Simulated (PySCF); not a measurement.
Gas-phase reaction: 3 SnH2 + 2 HI = SnI2 + 2 SnH4

Method: PySCF energies plus ideal-gas RRHO corrections (1 bar). † marks an energy on the PBE0/def2-TZVP geometry and frequencies. CCSD(T) freezes the core. All species are closed-shell singlets. B3LYP is the form with VWN-RPA correlation. I, Sn: scalar-relativistic def2 core potential, no spin-orbit coupling. SnH2: computed as isolated molecules; such fragments, hydroxides, amides, oligomers or adducts are transient or little studied in the gas. CCSD(T) isn't extrapolated to the basis-set limit; its ΔH°(298 K) is -439.8 kJ in def2-SVP and -455.4 kJ in def2-TZVPP. The harmonic model lacks anharmonicity and excited electronic states, which grow with temperature; levels with a mode under 35 cm⁻¹ are left out. Soft modes under 120 cm⁻¹ make the harmonic entropy rough for SnI2.

ΔH° and ΔS° at 298 K: B3LYP/def2-TZVP† -424 kJ, -300 J/K; CCSD(T)/def2-SVP† -440 kJ, -300 J/K; HF/def2-TZVP† -430 kJ, -300 J/K.

With the heat capacities included, give log10 K (1 bar) at 1000, 1200, 1400, 2000, 2500 K from B3LYP/def2-TZVP†, CCSD(T)/def2-SVP†, HF/def2-TZVP†.


```json
[
 {"T (K)": "1000", "B3LYP/def2-TZVP†": "6.6", "CCSD(T)/def2-SVP†": "7.4", "HF/def2-TZVP†": "6.9"},
 {"T (K)": "1200", "B3LYP/def2-TZVP†": "3.0", "CCSD(T)/def2-SVP†": "3.7", "HF/def2-TZVP†": "3.3"},
 {"T (K)": "1400", "B3LYP/def2-TZVP†": "0.5", "CCSD(T)/def2-SVP†": "1.0", "HF/def2-TZVP†": "0.7"},
 {"T (K)": "2000", "B3LYP/def2-TZVP†": "-4.1", "CCSD(T)/def2-SVP†": "-3.7", "HF/def2-TZVP†": "-3.9"},
 {"T (K)": "2500", "B3LYP/def2-TZVP†": "-6.1", "CCSD(T)/def2-SVP†": "-5.8", "HF/def2-TZVP†": "-6.0"}
]
```
